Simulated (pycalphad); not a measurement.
Computed with pycalphad from the COST 507 light-alloy database (1999), at 1 atm. The database dates from 1999; later assessments differ in places, in temperatures and in the compounds included. Kinetics are ignored, which matters at the lower temperatures.

## Al-16.6W (at.%): equilibrium cooling sequence

```tsv
T (K)	phases above	phases below
1643.9	liquid	AL77W23 + liquid
1604.1	AL77W23 + liquid	AL4W + liquid
1150 ± 1	AL4W + liquid	AL5W + liquid
969.5	AL5W + liquid	AL12W + AL5W
```

Changes were sought between steps of 40 K, so a narrower field can be missed.

Database names, with the compositions (at.%) that they take in these runs: AL77W23: Al 77 W 23; AL4W: Al 80 W 20; AL5W: Al 83 W 17; AL12W: Al 92 W 8.
